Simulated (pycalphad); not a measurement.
Computed with pycalphad from the COST 507 light-alloy database (1999), at 1 atm. These are 1990s assessments: newer ones move some temperatures and phases. Phase fractions are per mole of atoms.

Q: Give the equilibrium state of Al-65.89Mg (wt.%) at 327 °C.

A: ALMG_GAMMA, fraction 0.735, with 56.6 Mg wt.%; HCP_A3, fraction 0.265, with 92.5 Mg wt.%.

Database names, with the compositions (at.%) that they take in these runs: ALMG_GAMMA: Mg 59 Al 40. HCP_A3 is hcp.
